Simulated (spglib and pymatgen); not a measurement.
# Li2CoO2F in P-3m1

Space group P-3m1 (No. 164); a = b = 2.8320 Å, c = 14.1092 Å, α = β = 90.00°, γ = 120.00°

| atom | site | symmetry | x | y | z |
|---|---|---|---|---|---|
| Li | 2d | 3m. | 0.6667 | 0.3333 | 0.3338 |
| Li | 1a | -3m. | 0.0000 | 0.0000 | 0.0000 |
| Li | 1b | -3m. | 0.0000 | 0.0000 | 0.5000 |
| Co | 2d | 3m. | 0.3333 | 0.6667 | 0.1669 |
| O | 2d | 3m. | 0.6667 | 0.3333 | 0.0938 |
| O | 2c | 3m. | 0.0000 | 0.0000 | 0.2400 |
| F | 2d | 3m. | 0.3333 | 0.6667 | 0.4169 |

In the conventional cell, repeated periodically, the Co atom at (0.3333, 0.6667, 0.1669) of the first cell is replaced by Sc; no atom relaxes.

Q: Give the symmetry of the changed crystal and its independent sites.

A: Trigonal, point group 3m (order 6, from 12), Pearson symbol hP12. Sites in one of the equivalent settings:

Space group P3m1 (No. 156); a = b = 2.8320 Å, c = 14.1092 Å, α = β = 90.00°, γ = 120.00°

| atom | site | symmetry | x | y | z |
|---|---|---|---|---|---|
| Li | 1c | 3m. | 0.6667 | 0.3333 | 0.3338 |
| Li | 1b | 3m. | 0.3333 | 0.6667 | 0.6662 |
| Li | 1a | 3m. | 0.0000 | 0.0000 | 0.0000 |
| Li | 1a | 3m. | 0.0000 | 0.0000 | 0.5000 |
| Co | 1c | 3m. | 0.6667 | 0.3333 | 0.8331 |
| Sc | 1b | 3m. | 0.3333 | 0.6667 | 0.1669 |
| O | 1c | 3m. | 0.6667 | 0.3333 | 0.0938 |
| O | 1b | 3m. | 0.3333 | 0.6667 | 0.9062 |
| O | 1a | 3m. | 0.0000 | 0.0000 | 0.2400 |
| O | 1a | 3m. | 0.0000 | 0.0000 | 0.7600 |
| F | 1c | 3m. | 0.6667 | 0.3333 | 0.5831 |
| F | 1b | 3m. | 0.3333 | 0.6667 | 0.4169 |

The structure is the DFT-relaxed one (GGA, GGA+U or r2SCAN) of Materials Project entry mp-764063. Worked out with spglib and pymatgen to 0.01 Å.
